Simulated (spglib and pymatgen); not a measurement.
**PdSeS in P2₁2₁2₁**

Space group P2₁2₁2₁ (No. 19); a = 5.652 Å, b = 5.769 Å, c = 8.311 Å, α = 90.00°, β = 90.00°, γ = 90.00°

```csv
atom,site,symmetry,x,y,z
Pd,4a,1,0.9938,0.0078,0.0007
Se,4a,1,0.1094,0.1137,0.4121
S,4a,1,0.6074,0.1165,0.0767
```

All Se atoms are moved by 0.15 Å along [111], the rest is kept.

Problem. Give the symmetry of the changed crystal and its independent sites.

Solution. Triclinic, point group 1 (order 1, from 4), Pearson symbol aP12. (No energy is implied.) Sites in one of the equivalent settings:

Space group P1 (No. 1); a = 5.652 Å, b = 5.769 Å, c = 8.311 Å, α = β = γ = 90.00°

```tsv
atom	site	symmetry	x	y	z
Pd	1a	1	0.5062	0.9922	0.5007
Pd	1a	1	0.9938	0.0078	0.0007
Pd	1a	1	0.0062	0.5078	0.4993
Pd	1a	1	0.4938	0.4922	0.9993
Se	1a	1	0.4036	0.8992	0.9251
Se	1a	1	0.1223	0.1267	0.4251
Se	1a	1	0.9036	0.6267	0.1008
Se	1a	1	0.6223	0.3992	0.6008
S	1a	1	0.6074	0.1165	0.0767
S	1a	1	0.8926	0.8835	0.5767
S	1a	1	0.1074	0.3835	0.9233
S	1a	1	0.3926	0.6165	0.4233
```

Structure: Materials Project mp-1219871, relaxed with DFT. Analysis: spglib and pymatgen, 0.01 Å.
